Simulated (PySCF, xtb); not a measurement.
C4H7FO, SMILES O[C@H]1C[C@@H](F)C1. Other conformers were not sampled.

Harmonic wavenumbers (cm⁻¹) from GFN2-xTB (xtb) at its own minimum, in rising order: 86, 276, 343, 403, 423, 436, 603, 822, 866, 954, 987, 1019, 1055, 1072, 1098, 1157, 1180, 1203, 1218, 1224, 1242, 1268, 1313, 1345, 1439, 1452, 2875, 2947, 3020, 3030, 3036, 3044, 3549.

Task: What does PBE0-D3(BJ)/def2-SVP (PySCF) give at its own minimum? (The exact figures need the calculation; the answer reports its results.)

Result: 112, 272, 332, 436, 439, 480, 579, 800, 823, 933, 984, 1026, 1083, 1093, 1129, 1199, 1214, 1224, 1252, 1275, 1286, 1339, 1404, 1431, 1436, 1489, 3022, 3085, 3088, 3097, 3166, 3173, 3884. Paired by order, the mean absolute difference is 56 cm⁻¹ and the zero-point energies are 65.7 and 68.0 kcal/mol.
